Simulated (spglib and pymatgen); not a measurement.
This cell was written in a non-standard basis with a shifted origin.

```cif
data_H4Al2Na6O18P4
_chemical_formula_sum 'Al2 H4 Na6 O18 P4'
_space_group_name_H-M_alt 'P 1'
_space_group_IT_number 1
_cell_length_a 8.49875
_cell_length_b 16.24048
_cell_length_c 8.49876
_cell_angle_alpha 144.785
_cell_angle_beta 130.501
_cell_angle_gamma 35.215
loop_
_space_group_symop_operation_xyz
  'x, y, z'
loop_
_atom_site_label
_atom_site_type_symbol
_atom_site_fract_x
_atom_site_fract_y
_atom_site_fract_z
_atom_site_occupancy
Al1 Al 0.01324 0.20994 0.69387 1
Al2 Al 0.51324 0.20994 0.19387 1
H1 H 0.17194 0.61374 0.03517 1
H2 H 0.53124 0.38514 0.67587 1
H3 H 0.49524 0.03474 0.71187 1
H4 H 0.85454 0.80614 0.35257 1
Na1 Na 0.51324 0.70994 0.19387 1
Na2 Na 0.74814 0.20994 0.92877 1
Na3 Na 0.27834 0.20994 0.45897 1
Na4 Na 0.61234 0.50064 0.59477 1
Na5 Na 0.41414 0.91924 0.79297 1
Na6 Na 0.01324 0.70994 0.69387 1
O1 O 0.87644 0.72574 0.33067 1
O2 O 0.16014 0.09074 0.40637 1
O3 O 0.29954 0.43334 0.26777 1
O4 O 0.80074 0.09074 0.04697 1
O5 O 0.93934 0.43334 0.90757 1
O6 O 0.72694 0.98654 0.11997 1
O7 O 0.78064 0.96844 0.42647 1
O8 O 0.82414 0.42264 0.38297 1
O9 O 0.24584 0.45144 0.96127 1
O10 O 0.27714 0.77964 0.92997 1
O11 O 0.20234 0.99724 0.00477 1
O12 O 0.74934 0.64024 0.45777 1
O13 O 0.15004 0.69414 0.05707 1
O14 O 0.86634 0.32914 0.98137 1
O15 O 0.37474 0.10504 0.83237 1
O16 O 0.08714 0.98654 0.48017 1
O17 O 0.65174 0.31484 0.55537 1
O18 O 0.22574 0.32914 0.34077 1
P1 P 0.91034 0.43574 0.29677 1
P2 P 0.10344 0.49994 0.10367 1
P3 P 0.92304 0.91994 0.28407 1
P4 P 0.11614 0.98414 0.09097 1
```

Question: Find the space group, the conventional cell and the occupied Wyckoff positions.

Answer: Monoclinic, point group 2/m, Pearson symbol mS68; the primitive cell holds 34 atoms. Sites, in one of the equivalent choices of origin:

Space group C2/m (No. 12); a = 15.4362 Å, b = 7.1161 Å, c = 7.1394 Å, α = 90.00°, β = 96.64°, γ = 90.00°

```
atom  site  symmetry       x       y       z
----  ----  --------  ------  ------  ------
Na      4g         2  0.0000  0.2349  0.0000
Na      4i         m  0.3898  0.0000  0.2907
Na      4f        -1  0.2500  0.2500  0.5000
Al      4e        -1  0.2500  0.2500  0.0000
H       4i         m  0.0625  0.0000  0.4038
H       4i         m  0.1932  0.0000  0.1752
P       4i         m  0.1229  0.5000  0.2258
P       4i         m  0.1198  0.0000  0.7100
O       4i         m  0.0236  0.5000  0.2127
O       4i         m  0.3336  0.0000  0.5697
O       8j         1  0.1520  0.3203  0.1192
O       8j         1  0.3296  0.3199  0.2234
O       4i         m  0.0259  0.0000  0.7585
O       4i         m  0.1210  0.0000  0.4842
O       4i         m  0.2434  0.0000  0.1049
```

Coordinates from mp-707530 of the Materials Project (computed, not measured). (spglib and pymatgen; tolerance 0.01 Å.)
